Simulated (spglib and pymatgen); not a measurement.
A powder of Ta$_{6}$Ni$_{16}$Ge$_{7}$ is cubic.

Simulated powder pattern, Cu Kα, λ = 1.54184 Å (kinematic, ideal powder, no thermal factors, no anomalous dispersion; the 18 strongest lines at most, above 1 %, up to 2θ = 90°):

```tsv
2θ (°)	I/Imax (%)
26.93	12
31.20	13
34.08	23
38.46	35
40.89	100
44.70	88
47.58	18
57.38	10.0
62.18	20
65.07	6.6
66.77	11
69.56	26
71.21	13
75.54	7.1
76.07	11
83.97	18
86.56	6.3
88.12	18
```

### Question
Assign Miller indices and find the cell.

### Answer
Centring F, a = 11.467 Å, b = 11.467 Å, c = 11.467 Å, α = 90.00°, β = 90.00°, γ = 90.00°. Lines: 26.93° (222), 31.20° (400), 34.08° (331), 38.46° (422), 40.89° (511)+(333), 44.70° (440), 47.58° (600)+(442), 57.38° (551)+(711), 62.18° (731)+(553), 65.07° (800), 66.77° (733), 69.56° (822)+(660), 71.21° (555)+(751), 75.54° (753)+(911), 76.07° (842), 83.97° (933)+(771), 86.56° (862)+(10 2 0), 88.12° (773)+(951). The structure behind the pattern has space group Fm-3m (No. 225); the lines alone need not fix it.

The structure is the DFT-relaxed one (GGA, GGA+U or r2SCAN) of Materials Project entry mp-582719. By spglib and pymatgen, symprec 0.01 Å.
